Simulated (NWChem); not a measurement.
A series in which one site is exchanged, each optimised at PBE0/def2-SVP with NWChem, gas phase unless a solvent is named. All stand in one matching conformer (torsions within 35°), which need not be the lowest. Some are not confirmed as minima by frequencies. def2 effective core potentials on In; no spin-orbit coupling.

A: [CH3][Al]([Cl])[OH] (CH₄AlClO; site = Al)
B: OB(C)Cl (CH$_{4}$BClO; site = B)
C: [CH3][Ga]([OH])[Cl] (CH₄ClGaO; site = Ga)
D: [CH3][In]([Cl])[OH] (CH$_{4}$ClInO; site = In)

Values for A:

- dipole (D), PBE0/def2-SVP = 0.76
- orbital gap (eV), PBE0/def2-SVP = 8.55
- static polarisability, PBE/def2-SVPD (bohr³) = 58.1
- lowest singlet excitation, PBE/def2-SVPD, TDA (eV) = 6.25

How do these values change for the other members?


```
change from A                                           B      C      D
--------------------------------------------------  -----  -----  -----
dipole (D), PBE0/def2-SVP                           -0.09  +0.43  +1.43
orbital gap (eV), PBE0/def2-SVP                     +0.60  -0.49  -1.52
static polarisability, PBE/def2-SVPD (bohr³)        -10.5   +3.3  +13.2
lowest singlet excitation, PBE/def2-SVPD, TDA (eV)  +0.37  -0.32  -1.48
```
